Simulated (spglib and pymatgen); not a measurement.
# CaGaBO$_{4}$: a form to analyse

```cif
data_B8Ca8Ga8O32
_chemical_formula_sum 'Ca8 Ga8 B8 O32'
_space_group_name_H-M_alt 'Ccc2'
_space_group_IT_number 37
_space_group_name_Hall 'C 2 -2c'
_cell_length_a 8.49038
_cell_length_b 15.52861
_cell_length_c 5.90388
_cell_angle_alpha 90.000
_cell_angle_beta 90.000
_cell_angle_gamma 90.000
loop_
_space_group_symop_operation_xyz
  'x, y, z'
  '-x, -y, z'
  '-x, y, z+1/2'
  'x, -y, z+1/2'
  'x+1/2, y+1/2, z'
  '-x+1/2, -y+1/2, z'
  '-x+1/2, y+1/2, z+1/2'
  'x+1/2, -y+1/2, z+1/2'
loop_
_atom_site_label
_atom_site_type_symbol
_atom_site_symmetry_multiplicity
_atom_site_Wyckoff_symbol
_atom_site_fract_x
_atom_site_fract_y
_atom_site_fract_z
_atom_site_occupancy
Ca1 Ca 8 d 0.14004 0.59207 0.10233 1
Ga1 Ga 8 d 0.01499 0.20183 0.87449 1
B1 B 8 d 0.23989 0.10584 0.13981 1
O1 O 8 d 0.15676 0.12735 0.33494 1
O2 O 8 d 0.37284 0.05702 0.17115 1
O3 O 8 d 0.03709 0.73189 0.12036 1
O4 O 8 d 0.19250 0.13072 0.92292 1
```

### Question
Which lines does a powder of this crystal give with Ag Kα radiation (λ = 0.560885 Å)?

### Answer
Simulated powder pattern, Ag Kα, λ = 0.560885 Å (kinematic, ideal powder, no thermal factors, no anomalous dispersion; the 30 strongest lines at most, above 1 %, up to 2θ = 30°):

```tsv
2θ (°)	I/Imax (%)	hkl
4.14	83	(020)
7.28	100	(130)
7.58	25	(200)
8.64	98	(220)
10.21	32	(221)
11.04	58	(150)
11.24	41	(240)
11.56	12	(310)
11.67	41	(022)
11.73	58	(112)
13.12	56	(132)
13.29	17	(202)
13.93	14	(222)
15.54	16	(152)
15.75	27	(420)
16.57	19	(062)
18.28	9.2	(280)
18.49	23	(370)
18.59	30	(172)
18.73	18	(402)
18.91	60	(352)
19.09	10	(281)+(190)
21.33	14	(282)
21.91	13	(004)
22.85	9.1	(532)+(2 10 1)
23.59	11	(224)
24.34	10	(552)
24.59	12	(154)
24.77	14	(2 10 2)
25.14	9.9	(482)
```

Coordinates from mp-557855 of the Materials Project (computed, not measured). (spglib and pymatgen; tolerance 0.01 Å.)
